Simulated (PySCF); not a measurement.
Gas-phase reaction: GaH3 + 2 C3H4 (propyne) = GaH(CH3)2 + 2 C2H2 (acetylene)

Method: PySCF energies plus ideal-gas RRHO corrections (1 bar). † marks an energy on the PBE0/def2-TZVP geometry and frequencies; other levels use their own. MP2 and CCSD(T) freeze the core. 6-31G* has spherical d functions here. All species are closed-shell singlets. B3LYP is the form with VWN-RPA correlation. Ga: all electrons, no relativistic terms. GaH3, GaH(CH3)2: computed as isolated molecules; such fragments, hydroxides, amides, oligomers or adducts are transient or little studied in the gas. MP2 isn't extrapolated to the basis-set limit. CCSD(T) isn't extrapolated to the basis-set limit.

```csv
level,"ΔH°(298 K), kJ"
B3LYP/6-31G*,(withheld)
CCSD(T)/def2-SVP†,4
HF/def2-TZVP†,8
MP2/def2-SVP†,0
MP2/def2-TZVPP†,(withheld)
PBE0/def2-QZVP†,0
PBE0/def2-SVP†,18
PBE0/def2-TZVP,(withheld)
r2SCAN/def2-TZVP†,-5
ωB97M-V/def2-TZVP†,-10
ωB97X-V/def2-TZVP†,(withheld)
```

### Question
What belongs in the gaps?

### Answer

- B3LYP/6-31G*, ΔH°(298 K), kJ: 17
- MP2/def2-TZVPP†, ΔH°(298 K), kJ: -25
- PBE0/def2-TZVP, ΔH°(298 K), kJ: 2
- ωB97X-V/def2-TZVP†, ΔH°(298 K), kJ: -5
